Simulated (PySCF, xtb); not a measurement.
p-xylylene (C₈H₈), SMILES c1c(ccc(c1)=C)=C.

GFN2-xTB (xtb) at its own geometry gives an orbital gap of 2.17 eV and a dipole moment of 0.00 D.

The structure is a stationary point at PBE-D3(BJ)/def2-SVP.

**Question.** What does HF/def2-TZVP run with PySCF give? (An estimate is asked for; the answer gives what the named calculation found.)

**Answer.** gap 8.93 eV (levels -7.40 and 1.53 eV), dipole 0.00 D.
